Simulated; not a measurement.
## Converging the k-point mesh: MgSe (R3m, 2 atoms in the cell)

```yaml
crystal:
  lattice:
    - [0.00000, 2.95409, 2.95409]
    - [2.95409, 0.00000, 2.95409]
    - [2.95409, 2.95409, 0.00000]
  atoms:
    - { symbol: Mg, position: [0.00489, 0.00489, 0.00489] }
    - { symbol: Se, position: [0.25000, 0.25000, 0.25000] }
```

Method of the run: PBEsol, default PAW files made with PBE (plane waves).

Base settings: basis.ecutwfc = 420 eV; kpoints.mp_grid.grid = 7 7 7; hamiltonian.xc = pbesol; hamiltonian.pseudopotentials = {kind: paw} (the program's default PAW files); scf.occupations.method = fermi_dirac; scf.occupations.width = 0.05 eV.

The second cell is the first with its lattice scaled by 0.98.

Only quantities that move along the ladder and can be compared are tabulated.

The count of work is k-points × plane waves × bands × iterations; it is no time. 

The starting cell comes from a database of computed structures (which also holds hypothetical and non-ambient phases and stackings), without a prior relaxation at this level. Its lattice was rescaled by up to half a per cent. One atom was moved a little off its site on purpose. The program's pressure includes its estimate of the finite-basis (Pulay) stress.

| kpoints.mp_grid.grid | free energy less the last step's (meV/atom) | energy of the compressed cell less the first (meV/atom) | pressure (GPa) | gap on the mesh (eV) | count of work / last |
|---|---|---|---|---|---|
| 2 2 2 | 447.30 | 57.48 | 4.18 | 2.432 | 0.0045 |
| 3 3 3 | 64.98 | 29.00 | 1.36 | 2.514 | 0.0067 |
| 4 4 4 | 11.98 | 24.10 | 0.89 | 2.536 | 0.015 |
| 5 5 5 | 2.54 | 23.10 | 0.79 | 2.542 | 0.021 |
| 6 6 6 | 0.60 | 22.89 | 0.77 | 2.543 | 0.036 |
| 7 7 7 | 0.15 | 22.83 | 0.77 | 2.544 | 0.049 |
| 8 8 8 | 0.04 | 22.82 | 0.77 | 2.544 | 0.073 |
| 9 9 9 | 0.01 | 22.82 | 0.77 | 2.544 | 0.095 |
| 10 10 10 | 0.00 | 22.82 | 0.77 | 2.544 | 0.13 |
| 11 11 11 | 0.00 | 22.82 | 0.77 | 2.544 | 0.16 |
| 13 13 13 | 0.00 | 22.82 | 0.77 | 2.544 | 0.26 |
| 14 14 14 | 0.00 | 22.82 | 0.77 | 2.544 | 0.32 |
| 15 15 15 | 0.00 | 22.82 | 0.77 | 2.544 | 0.39 |
| 17 17 17 | 0.00 | 22.82 | 0.77 | 2.544 | 0.55 |
| 19 19 19 | 0.00 | 22.82 | 0.77 | 2.544 | 0.75 |
| 21 21 21 | 0.00 | 22.82 | 0.77 | 2.544 | 1.0 |

Coarsest kpoints.mp_grid.grid that holds the energy of the compressed cell less the first within 0.2 meV/atom of the last step, with all finer ones: 6 6 6, at 0.036 of the last step's count of work; the step before is off by 0.28 meV/atom.

Coarsest kpoints.mp_grid.grid that holds the pressure within 0.1 GPa of the last step, with all finer ones: 5 5 5, at 0.021 of the last step's count of work; the step before is off by 0.12 GPa.

The energy difference between the two cells stays within 1 meV/atom of the last step's from 5 5 5 on, the total only from 6 6 6 on: much of the error is common to both cells and cancels.

Keys are those of the program.
